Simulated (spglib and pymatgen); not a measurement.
Ta9(FeS3)2 in P-62m

Space group P-62m (No. 189); a = 10.383 Å, b = 10.383 Å, c = 6.571 Å, α = 90.00°, β = 90.00°, γ = 120.00°

| atom | site | symmetry | x | y | z |
|---|---|---|---|---|---|
| Ta | 6k | m.. | 0.2556 | 0.4735 | 0.5000 |
| Ta | 6j | m.. | 0.2658 | 0.4563 | 0.0000 |
| Ta | 6i | ..m | 0.5403 | 0.5403 | 0.2538 |
| Fe | 4h | 3.. | 0.3333 | 0.6667 | 0.2156 |
| S | 6i | ..m | 0.2992 | 0.2992 | 0.2659 |
| S | 3f | m2m | 0.0000 | 0.2794 | 0.0000 |
| S | 3g | m2m | 0.7236 | 0.7236 | 0.5000 |

Task: Decompose the zone-centre vibrations into irreducible representations and say which are IR or Raman active.

Result: Point group -6m2, 34 atoms in the primitive cell, 102 modes. Γ = 11A1' + 9A2' + 20E' + 5A1'' + 9A2'' + 14E''. Acoustic: E' + A2''. IR active: 19E' + 8A2''. Raman active: 11A1' + 19E' + 14E''. Silent: 9A2' + 5A1''. (Labels as in phonopy's character tables, standard setting.)

Coordinates from mp-3652 of the Materials Project (computed, not measured). Worked out with spglib and pymatgen to 0.01 Å.
